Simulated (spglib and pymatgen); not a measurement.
## ErAlAu in Pnma

Space group Pnma (No. 62); a = 7.081 Å, b = 4.418 Å, c = 7.728 Å, α = β = γ = 90.00°

| atom | site | symmetry | x | y | z |
|---|---|---|---|---|---|
| Er | 4c | .m. | 0.0082 | 0.2500 | 0.6991 |
| Al | 4c | .m. | 0.1752 | 0.2500 | 0.0775 |
| Au | 4c | .m. | 0.2847 | 0.2500 | 0.4053 |

Q: List all atoms of the conventional cell.

A: 12 atoms, in fractional coordinates:

```tsv
atom	x	y	z
Er	0.0082	0.2500	0.6991
Er	0.4918	0.7500	0.1991
Er	0.5082	0.2500	0.8009
Er	0.9918	0.7500	0.3009
Al	0.1752	0.2500	0.0775
Al	0.3248	0.7500	0.5775
Al	0.6752	0.2500	0.4225
Al	0.8248	0.7500	0.9225
Au	0.2153	0.7500	0.9053
Au	0.2847	0.2500	0.4053
Au	0.7153	0.7500	0.5947
Au	0.7847	0.2500	0.0947
```

Structure: Materials Project mp-1102155, relaxed with DFT. By spglib and pymatgen, symprec 0.01 Å.
